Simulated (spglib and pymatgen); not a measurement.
Space group P4/mbm (No. 127); a = b = 12.087 Å, c = 3.669 Å, α = β = γ = 90.00°

```
atom  site  symmetry       x       y       z
----  ----  --------  ------  ------  ------
Zr      8j       m..  0.1807  0.1041  0.5000
Zr      4h      m.2m  0.1214  0.3786  0.5000
Zr      2a     4/m..  0.0000  0.0000  0.0000
Zr      4g      m.2m  0.4028  0.0972  0.0000
Co      4g      m.2m  0.2499  0.2501  0.0000
P       8i       m..  0.0570  0.2250  0.0000
```

Question: Generate every atomic position in the conventional cell.

Answer: 30 atoms, in fractional coordinates:

| atom | x | y | z |
|---|---|---|---|
| Zr | 0.1041 | 0.8193 | 0.5000 |
| Zr | 0.1807 | 0.1041 | 0.5000 |
| Zr | 0.3193 | 0.6041 | 0.5000 |
| Zr | 0.3959 | 0.3193 | 0.5000 |
| Zr | 0.6041 | 0.6807 | 0.5000 |
| Zr | 0.6807 | 0.3959 | 0.5000 |
| Zr | 0.8193 | 0.8959 | 0.5000 |
| Zr | 0.8959 | 0.1807 | 0.5000 |
| Zr | 0.1214 | 0.3786 | 0.5000 |
| Zr | 0.3786 | 0.8786 | 0.5000 |
| Zr | 0.6214 | 0.1214 | 0.5000 |
| Zr | 0.8786 | 0.6214 | 0.5000 |
| Zr | 0.0000 | 0.0000 | 0.0000 |
| Zr | 0.5000 | 0.5000 | 0.0000 |
| Zr | 0.0972 | 0.5972 | 0.0000 |
| Zr | 0.4028 | 0.0972 | 0.0000 |
| Zr | 0.5972 | 0.9028 | 0.0000 |
| Zr | 0.9028 | 0.4028 | 0.0000 |
| Co | 0.2499 | 0.2501 | 0.0000 |
| Co | 0.2501 | 0.7501 | 0.0000 |
| Co | 0.7499 | 0.2499 | 0.0000 |
| Co | 0.7501 | 0.7499 | 0.0000 |
| P | 0.0570 | 0.2250 | 0.0000 |
| P | 0.2250 | 0.9430 | 0.0000 |
| P | 0.2750 | 0.4430 | 0.0000 |
| P | 0.4430 | 0.7250 | 0.0000 |
| P | 0.5570 | 0.2750 | 0.0000 |
| P | 0.7250 | 0.5570 | 0.0000 |
| P | 0.7750 | 0.0570 | 0.0000 |
| P | 0.9430 | 0.7750 | 0.0000 |

Structure: Materials Project mp-1207414, relaxed with DFT. Worked out with spglib and pymatgen to 0.01 Å.
